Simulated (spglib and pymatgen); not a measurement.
This cell was written in a non-standard basis with a shifted origin.

```xyz
8
Lattice="3.2668 -2.4807 -6.8225 1.2408 -4.9369 -1.9886 -4.2779 4.7289 0.6099" Properties=species:S:1:pos:R:3 pbc="T T T"
C      1.2341    -4.8767    -2.1434
C      0.7285    -3.7525    -5.2497
H     -0.7014    -1.5689    -2.4291
H      3.0710    -5.1737    -6.1453
Zr     1.7003    -4.1132    -7.3361
Zr     2.2993    -2.1034    -4.9086
Zr    -1.4730     1.5014    -1.1923
Zr     2.2058    -5.2374    -4.2298
```

What is the symmetry of this crystal? Give space group, standard cell and sites.

Trigonal, point group 3m, Pearson symbol hP4; the primitive cell holds 4 atoms. Sites, in one of the equivalent choices of origin:

Space group P3m1 (No. 156); a = b = 3.3419 Å, c = 5.4651 Å, α = β = 90.00°, γ = 120.00°

```csv
atom,site,symmetry,x,y,z
Zr,1a,3m.,0.0000,0.0000,0.7658
Zr,1b,3m.,0.3333,0.6667,0.2347
H,1a,3m.,0.0000,0.0000,0.3877
C,1c,3m.,0.6667,0.3333,0.9958
```

Coordinates from mp-1215471 of the Materials Project (computed, not measured). (spglib and pymatgen; tolerance 0.01 Å.)
